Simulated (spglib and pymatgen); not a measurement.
The cell below is in an arbitrary setting: basis, origin, orientation and order of atoms are not standard.

```xyz
20
Lattice="-1.0817 4.1774 -5.9629 -2.5579 -6.0012 -3.7402 -1.0353 -0.2108 9.1257" Properties=species:S:1:pos:R:3 pbc="T T T"
Ho    -2.0164    -0.4951    -1.8124
Ho    -3.4855    -3.5785    -3.7060
Ho    -1.9866    -2.0653     1.6250
Ho    -3.0754    -4.9832    -0.2216
Ni    -4.3389    -2.2975    -0.3824
Ni    -3.7981    -4.3862     2.5991
Ni    -3.0600     0.7031     1.4877
Ni    -2.5191    -1.3856     4.4692
O     -1.7524    -2.3122    -3.1333
O     -2.4413    -2.6618    -0.5179
O     -1.4469    -0.2034     5.5668
O     -3.1113    -5.1078     4.2403
O     -3.0926    -0.1466    -4.1083
O     -2.2506    -0.2482     2.9459
O     -1.9920     1.7635    -2.0420
O     -1.9270     2.3366     4.6980
O     -2.9864    -0.6949    -8.1267
O     -2.5561    -2.3570    -5.7542
O     -1.5616     0.1014     0.3305
O     -2.0982     2.3118     1.9764
```

**Question.** Find the space group, the conventional cell and the occupied Wyckoff positions.

**Answer.** Orthorhombic, point group mmm, Pearson symbol oP20; the primitive cell holds 20 atoms. Sites, in one of the equivalent choices of origin:

Space group Pnma (No. 62); a = 5.497 Å, b = 7.360 Å, c = 5.131 Å, α = β = γ = 90.00°

| atom | site | symmetry | x | y | z |
|---|---|---|---|---|---|
| Ho | 4c | .m. | 0.0758 | 0.2500 | 0.9797 |
| Ni | 4b | -1 | 0.0000 | 0.0000 | 0.5000 |
| O | 8d | 1 | 0.1949 | 0.5511 | 0.1942 |
| O | 4c | .m. | 0.4710 | 0.2500 | 0.1022 |

The structure is the DFT-relaxed one (GGA, GGA+U or r2SCAN) of Materials Project entry mp-18974. Worked out with spglib and pymatgen to 0.01 Å.
